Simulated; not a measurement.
A geometry optimisation was started from the structure below. [Al(Me)F2]+ (intended: bonds 1 Al–C, 2 Al–F, 3 C–H), torsions set: F6-Al1-C2-H3 = 90 deg.

```xyz
7

Al     0.8149     0.6388     0.0266
C     -0.7383    -0.5737    -0.0217
H     -0.7727    -1.1352    -0.9553
H     -1.6675    -0.0134     0.0743
H     -0.6926    -1.3053     0.7849
F      0.7657     2.1932    -0.5237
F      2.2907     0.1955     0.6149
```
Charge +1, spin multiplicity 2.

Task: Describe the outcome of relaxing it with PBE0/def2-TZVP, unrestricted.

Result: After 11 energy evaluations the energy has fallen by 102.4 kJ/mol and the intended bonds are there. The end point (Cs): very flat minimum (lowest mode 4 cm⁻¹; its symmetry is not resolved). The set torsions now read 89°.

Final geometry:
Distances (Å): Al1–C2 2.217, Al1–F6 1.603, Al1–F7 1.603, C2–H3 1.095, C2–H4 1.090, C2–H5 1.090; angles (°): C2–Al1–F6 106.3, C2–Al1–F7 106.3, F6–Al1–F7 147.5, Al1–C2–H3 92.5, Al1–C2–H4 98.3, Al1–C2–H5 98.3, H3–C2–H4 118.2, H3–C2–H5 118.2, H4–C2–H5 119.9.

At the end point <S²> = 0.75. Bonds are judged by distance (1.2 times the sum of covalent radii, 1.32 for bridging hydrogen, 1.5 where pieces are held stiffly; atoms across a flat four-ring of two O, N, S or halogen bridges, and doubly bridged s-block atoms, are not joined).
